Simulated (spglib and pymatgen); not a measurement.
Space group I-4 (No. 82); a = 5.308 Å, b = 5.308 Å, c = 11.461 Å, α = 90.00°, β = 90.00°, γ = 90.00°

```csv
atom,site,symmetry,x,y,z
Li,2c,-4..,0.0000,0.5000,0.2500
Nd,2b,-4..,0.0000,0.0000,0.5000
Mo,2d,-4..,0.5000,0.0000,0.2500
Mo,2a,-4..,0.0000,0.0000,0.0000
O,8g,1,0.2576,0.1484,0.3368
O,8g,1,0.1512,0.2462,0.0839
```

Task: Which reflections appear in the electron diffraction pattern down [001]?

Result: one of each Friedel pair, out to 0.80 1/Å (kinematic intensities, thin crystal, no double diffraction; above 0.5 % of the strongest):

```
hkl     g (1/Å)  d (Å)  I (%)
------  -------  -----  -----
110       0.266  3.753     22
1 -1 0    0.266  3.753     22
200       0.377  2.654     46
020       0.377  2.654     46
220       0.533  1.877    100
2 -2 0    0.533  1.877    100
310       0.596  1.679    7.4
3 -1 0    0.596  1.679    7.0
130       0.596  1.679    7.0
1 -3 0    0.596  1.679    7.4
400       0.754  1.327     37
040       0.754  1.327     37
330       0.799  1.251    3.2
3 -3 0    0.799  1.251    3.2
```

The structure is the DFT-relaxed one (GGA, GGA+U or r2SCAN) of Materials Project entry mp-1222327. Worked out with spglib and pymatgen to 0.01 Å.
